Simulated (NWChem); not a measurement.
```
                    SMILES          formula  geometry optimised at
-  -----------------------  ---------------  ---------------------
A             [Cl][Pb][OH]  PbHOCl, singlet    PBE-D3(BJ)/def2-SVP
B       C[Si@@H](F)[SiH2]F         CH6F2Si2          PBE0/def2-SVP
C  [O]=[W](=[O])([Cl])[Br]          WO2BrCl    PBE-D3(BJ)/def2-SVP
D                  Cl[Si]I   SiICl, singlet          PBE0/def2-SVP
```

### Question
Rank by dipole moment, lowest first, as NWChem gives it at BP86/def2-SVP; def2 core potentials past Kr. Flexible species stand in one conformer each, which need not be the lowest.

### Answer
D (0.73 D), C (1.93 D), B (2.62 D), A (4.87 D)
